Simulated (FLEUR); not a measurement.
**Ni2H: which magnetic order is lowest**

Does Ni2H prefer parallel or opposed moments?

Program: FLEUR MaX-R8.1. Level of theory: PBE; all-electron FLAPW, Dirac cores, scalar-relativistic bands. Results are calculated unless marked as measured.

## 1. Starting point

It takes space group P3m1 (No. 156, trigonal). The conventional cell has a = 2.660 Å, b = 2.660 Å, c = 4.330 Å, α = 90.00°, β = 90.00°, γ = 120.00°. Ni has 3 H at 1.82 Å nearest. Nearest to Ni lie 3 H at 1.82 Å. H has 6 Ni at 1.82 Å nearest. Farther neighbours are not listed.

## 2. Run 1 (ferro ++)

The parallel start comes first: it shows whether parallel moments hold.

inpgen writes inp.xml from crystal.txt; cutoffs, mixing, functional, smearing and local orbitals are then set in the file. The k list default-1 (kpts.xml, not shown) is a Γ-centred 12×12×6 mesh; where the ranks do not divide the number of points, some are split in two of half the weight.

Contents of inp.xml:

```
<?xml version="1.0" encoding="UTF-8" standalone="no"?>
<fleurInput fleurInputVersion="0.39">
   <comment>
      Ni2H
   </comment>
   <calculationSetup>
      <cutoffs Kmax="4.4" Gmax="13.2" GmaxXC="13.2" numbands="0"/>
      <scfLoop itmax="90" minDistance="0.00002" maxIterBroyd="15" imix="Anderson" alpha="0.05" precondParam="0.0" spinf="2.0" sdNocoIR="T"/>
      <coreElectrons ctail="T" frcor="F" kcrel="0" coretail_lmax="0"/>
      <xcFunctional name="pbe" relativisticCorrections="F"/>
      <magnetism jspins="2"/>
      <soc l_soc="F" theta="0.0" phi="0.0" spav="F"/>
      <expertModes spex="0" secvar="F"/>
      <geometryOptimization l_f="F" forcealpha="1.0" forcemix="BFGS" epsdisp="0.00001" epsforce="0.00001"/>
      <ldaU l_linMix="F" mixParam="0.05" spinf="1.0"/>
   </calculationSetup>
   <cell>
      <bzIntegration valenceElectrons="37.0" mode="hist" fermiSmearingEnergy="0.00183747">
         <kPointListSelection listName="default-1"/>
         <xi:include xmlns:xi="http://www.w3.org/2001/XInclude" href="kpts.xml"> </xi:include>
      </bzIntegration>
      <xi:include xmlns:xi="http://www.w3.org/2001/XInclude" href="sym.xml"> </xi:include>
      <bulkLattice scale="1.0">
         <bravaisMatrix>
            <row-1>    5.0266734765554988    -0.0000000000377945     0.0000000000000000</row-1>
            <row-2>   -2.5133367382399552     4.3532269272473423     0.0000000000000000</row-2>
            <row-3>    0.0000000000000000     0.0000000000000000     8.1825141195180002</row-3>
         </bravaisMatrix>
      </bulkLattice>
   </cell>
   <atomSpecies>
      <species name="Nickel (Ni1.001" element="Ni" atomicNumber="28">
         <mtSphere radius="2.33" gridPoints="771" logIncrement="0.016"/>
         <atomicCutoffs lmax="8" lnonsphr="6"/>
         <electronConfig flipSpins="F">
            <coreConfig>(1s1/2) (2s1/2) (2p1/2) (2p3/2)</coreConfig>
            <valenceConfig>(3s1/2) (3p1/2) (3p3/2) (4s1/2) (3d3/2) (3d5/2)</valenceConfig>
            <stateOccupation state="(3d3/2)" spinUp="1.6" spinDown="1.6"/>
            <stateOccupation state="(3d5/2)" spinUp="2.9005" spinDown="1.8995"/>
         </electronConfig>
         <energyParameters s="4" p="4" d="3" f="4"/>
         <lo type="SCLO" l="0" n="3" eDeriv="0"/>
         <lo type="SCLO" l="1" n="3" eDeriv="0"/>
      </species>
      <species name="Hydrogen (H)" element="H" atomicNumber="1">
         <mtSphere radius="1.01" gridPoints="335" logIncrement="0.024"/>
         <atomicCutoffs lmax="6" lnonsphr="4"/>
         <electronConfig flipSpins="F">
            <coreConfig></coreConfig>
            <valenceConfig>(1s1/2)</valenceConfig>
            <stateOccupation state="(1s1/2)" spinUp="0.500000" spinDown="0.500000"/>
         </electronConfig>
         <energyParameters s="1" p="2" d="3" f="4"/>
      </species>
   </atomSpecies>
   <atomGroups>
      <atomGroup species="Nickel (Ni1.001">
         <relPos label="                   1">-1.000/3.000 1.000/3.000 -.1970000000</relPos>
         <force calculate="T" relaxXYZ="TTT"/>
      </atomGroup>
      <atomGroup species="Nickel (Ni1.001">
         <relPos label="                   2">1.000/3.000 -1.000/3.000 .2540000000</relPos>
         <force calculate="T" relaxXYZ="TTT"/>
      </atomGroup>
      <atomGroup species="Hydrogen (H)">
         <relPos label="                   3">.0000000000 .0000000000 .0270000000</relPos>
         <force calculate="T" relaxXYZ="TTT"/>
      </atomGroup>
   </atomGroups>
   <output dos="F" band="F" slice="F">
      <bandDOS minEnergy="-.5*Htr" maxEnergy="0.5*Htr" sigma="0.015" storeEVData="T"/>
      <plotting iplot="0" polar="F">
         <plot TwoD="T" vec1="  1.0  0.0  0.0" vec2="  0.0  1.0  0.0" vec3="  0.0  0.0  1.0" zero="  0.0  0.0  0.0" file="plot"/>
      </plotting>
      <moessbauerParams electricFieldGradient="F" isomerShift="F" coreHyperfine="F" valenceHyperfine="F"/>
   </output>
</fleurInput>
```

Contents of crystal.txt:

```
Ni2H
&input film=F cartesian=F /
2.66000105048  -0.00000000002  0.00000000000
-1.33000052522  2.30362848382  0.00000000000
0.00000000000  0.00000000000  4.33000000000
1.8897261246
1.0 1.0 1.0

3
28 0.66666666667  0.33333333333  0.80300000000 : 1.001
28 0.33333333333  0.66666666667  0.25400000000 : 1.001
1 0.00000000000  0.00000000000  0.02700000000

&kpt div1=12 div2=12 div3=6 gamma=T /
```

On the command line:

```console
$ OMP_NUM_THREADS=1 inpgen -f crystal.txt > inpgen.log  # inp.xml is then edited as shown
$ OMP_NUM_THREADS=1 mpirun -n 4 fleur_MPI > fleur.log
```

The log of the run:

```text
Welcome to FLEUR        (www.flapw.de)
      MaX-Release 8.1          (www.max-centre.eu)

 ========== k-point set info ==========
 Selected k-point list: default-1
 k-point list type: mesh
 12 x 12 x 6
 Number of k points: 100

 ------------Calculation Setup---------------------------
 Number of MPI-tasks      :            4
 Number of PE/node        :            4
 Number of OMP-threads    :            1
 k-points in parallel     :            4
 pe's per k-point         :            1
 No of k-point loops      :           25
 Eigenvalue solver        :       lapack
 Number of basis functions:          288
 Approximate size of matrices (H+S) per k-point:         0.002 GB
 --------------------------------------------------------
Nuclear radius smaller than smallest radial mesh point for atom type 3 -- skipping its core isomer shift
 Iteration:     1   Distance:      16.88494790 me/bohr^3
Nuclear radius smaller than smallest radial mesh point for atom type 3 -- skipping its core isomer shift
 Iteration:     2   Distance:      15.08417366 me/bohr^3
Nuclear radius smaller than smallest radial mesh point for atom type 3 -- skipping its core isomer shift
 Iteration:     3   Distance:      10.68861269 me/bohr^3
Nuclear radius smaller than smallest radial mesh point for atom type 3 -- skipping its core isomer shift
 Iteration:     4   Distance:      10.49088403 me/bohr^3
Nuclear radius smaller than smallest radial mesh point for atom type 3 -- skipping its core isomer shift
 Iteration:     5   Distance:       7.87166371 me/bohr^3
Nuclear radius smaller than smallest radial mesh point for atom type 3 -- skipping its core isomer shift
 Iteration:     6   Distance:       7.23515258 me/bohr^3
Nuclear radius smaller than smallest radial mesh point for atom type 3 -- skipping its core isomer shift
 Iteration:     7   Distance:       4.76859575 me/bohr^3
Nuclear radius smaller than smallest radial mesh point for atom type 3 -- skipping its core isomer shift
 Iteration:     8   Distance:       4.56607389 me/bohr^3
Nuclear radius smaller than smallest radial mesh point for atom type 3 -- skipping its core isomer shift
 Iteration:     9   Distance:       2.25336177 me/bohr^3
Nuclear radius smaller than smallest radial mesh point for atom type 3 -- skipping its core isomer shift
 Iteration:    10   Distance:       1.64160284 me/bohr^3
Nuclear radius smaller than smallest radial mesh point for atom type 3 -- skipping its core isomer shift
[... 18 iterations left out ...]
 Iteration:    29   Distance:       0.00052222 me/bohr^3
Nuclear radius smaller than smallest radial mesh point for atom type 3 -- skipping its core isomer shift
 Iteration:    30   Distance:       0.00049693 me/bohr^3
Nuclear radius smaller than smallest radial mesh point for atom type 3 -- skipping its core isomer shift
 Iteration:    31   Distance:       0.00049278 me/bohr^3
Nuclear radius smaller than smallest radial mesh point for atom type 3 -- skipping its core isomer shift
 Iteration:    32   Distance:       0.00021133 me/bohr^3
Nuclear radius smaller than smallest radial mesh point for atom type 3 -- skipping its core isomer shift
 Iteration:    33   Distance:       0.00010719 me/bohr^3
Nuclear radius smaller than smallest radial mesh point for atom type 3 -- skipping its core isomer shift
 Iteration:    34   Distance:       0.00006625 me/bohr^3
Nuclear radius smaller than smallest radial mesh point for atom type 3 -- skipping its core isomer shift
 Iteration:    35   Distance:       0.00003504 me/bohr^3
Nuclear radius smaller than smallest radial mesh point for atom type 3 -- skipping its core isomer shift
 Iteration:    36   Distance:       0.00003221 me/bohr^3
Nuclear radius smaller than smallest radial mesh point for atom type 3 -- skipping its core isomer shift
 Iteration:    37   Distance:       0.00002014 me/bohr^3
Nuclear radius smaller than smallest radial mesh point for atom type 3 -- skipping its core isomer shift
 Iteration:    38   Distance:       0.00001200 me/bohr^3

 ********************************************************************
 Run finished successfully
 Stop message:
   all done
 ********************************************************************

--- out.xml (last complete iteration) ---
<iteration numberForCurrentRun="   38" overallNumber="   38">
         [... left out ...]
         <bandgap value="0.0002911821" units="eV"/>
         <sumValenceSingleParticleEnergies value="-34.3315721518" units="Htr"/>
         <FermiEnergy value="0.2820117702" units="Htr"/>
         <valenceDensity>
            <mtCharges spin="1">
               <mtCharge atomType="1" total="8.7229820" s="1.1925657" p="3.1948746" d="4.3172210" f="0.0142106"/>
               <mtCharge atomType="2" total="8.7260780" s="1.1923444" p="3.1937600" d="4.3217860" f="0.0141108"/>
               <mtCharge atomType="3" total="0.2256779" s="0.2106247" p="0.0138291" d="0.0011076" f="0.0001042"/>
            </mtCharges>
            <mtCharges spin="2">
               <mtCharge atomType="1" total="8.4438363" s="1.1938034" p="3.2006143" d="4.0307294" f="0.0145812"/>
               <mtCharge atomType="2" total="8.4361860" s="1.1936036" p="3.1995794" d="4.0244470" f="0.0144805"/>
               <mtCharge atomType="3" total="0.2274556" s="0.2118449" p="0.0143781" d="0.0011210" f="0.0001004"/>
            </mtCharges>
            <spinDependentCharge spin="1" total="18.7696344" interstitial="1.0948966" mtSpheres="17.6747378"/>
            <spinDependentCharge spin="2" total="18.2303656" interstitial="1.1228877" mtSpheres="17.1074779"/>
            <totalCharge value="37.0000000000"/>
         </valenceDensity>
         [... left out ...]
         <allElectronCharges>
            <spinDependentCharge spin="1" total="28.7696344" interstitial="1.0948966" mtSpheres="27.6747378"/>
            <spinDependentCharge spin="2" total="28.2303656" interstitial="1.1228877" mtSpheres="27.1074779"/>
            <totalCharge value="57.0000000002"/>
         </allElectronCharges>
         <magneticMomentsInMTSpheres units="muBohr">
            <globalMagMoment atomType="1" vec="0.00000   0.00000   0.27915"/>
            <localMagMoment atomType="1" vec="0.00000   0.00000   0.27915"/>
            <globalMagMoment atomType="2" vec="0.00000   0.00000   0.28989"/>
            <localMagMoment atomType="2" vec="0.00000   0.00000   0.28989"/>
            <globalMagMoment atomType="3" vec="0.00000   0.00000  -0.00178"/>
            <localMagMoment atomType="3" vec="0.00000   0.00000  -0.00178"/>
         </magneticMomentsInMTSpheres>
         <moessbauerParams unitsHFF="kG" unitsIS="e/bohr^3" unitsEFG="Htr/bohr^2">
         </moessbauerParams>
         <totalEnergy value="    -3042.2374859256" units="Htr">
            <sumOfEigenvalues value="    -1746.2344422257">
               <coreElectrons value="-1711.9028700740"/>
               <valenceElectrons value="-34.3315721518"/>
            </sumOfEigenvalues>
            <densityCoulombPotentialIntegral value="-4671.0830391791"/>
            <densityEffectivePotentialIntegral value="-4836.7890651834"/>
            <chargeDenXCDenIntegral value="-127.5577202199"/>
            <FockExchangeEnergyValence value="0.0000000000"/>
            <FockExchangeEnergyCore value="0.0000000000"/>
            <atomTypeDependentContributions atomType="1">
               <electronNucleiInteractionDifferentMTs value="1825.4977876242"/>
               <MadelungTerm value="-8.9857263498"/>
            </atomTypeDependentContributions>
            <atomTypeDependentContributions atomType="2">
               <electronNucleiInteractionDifferentMTs value="1825.4642716304"/>
               <MadelungTerm value="-9.0197977460"/>
            </atomTypeDependentContributions>
            <atomTypeDependentContributions atomType="3">
               <electronNucleiInteractionDifferentMTs value="0.3943126049"/>
               <MadelungTerm value="-0.3309731186"/>
            </atomTypeDependentContributions>
            <tkbTimesEntropy value="0.0014289091"/>
            <freeEnergy value="-3042.2389148347"/>
            <extrapolationTo0K value="-3042.2382003802"/>
         </totalEnergy>
         <densityConvergence units="me/bohr^3">
            <chargeDensity spin="1" distance="0.0000046474"/>
            <chargeDensity spin="2" distance="0.0000101512"/>
            <overallChargeDensity distance="0.0000102616"/>
            <spinDensity distance="0.0000119996"/>
         </densityConvergence>
      </iteration>
```

It took 100 s on 4 MPI ranks of Intel Xeon Platinum 8259CL at 2.50GHz (Skylake/Cascade Lake), shared host; peak memory 0.31 GiB.

Spin moment in the muffin-tin sphere by atom:

| atom | spin moment in the muffin-tin sphere (μB) |
| --- | --- |
| Ni1 | 0.279 |
| Ni2 | 0.290 |
| H3 | -0.002 |

This step gave:

```
free energy                                                       : -82783.5382 eV
program's band gap on this mesh (in a metal only a level spacing) : 2.91e-4 eV
magnetization                                                     : 0.5393 μB
final state                                                       : ferromagnetic
```

After 38 cycles the largest moment stands at 0.290 μB.

(Continued in part 2 of 3.)

[Logs and program files are shortened in this print: banners, set-up blocks, solver, clock and traceback lines can be left out without a mark of their own.]

[Logs are printed without paths, hosts, clocks, repeated set-up lines and the standing remarks that a program may print on its own settings, such as how far it seeks lower states.]

[Hosts, paths, dates, database ids (printed as entryN), source tags and the programs' standing remarks are cut or masked in the printed files.]

[Where a cell is said to come from a database of computed structures, the database is the Materials Project.]
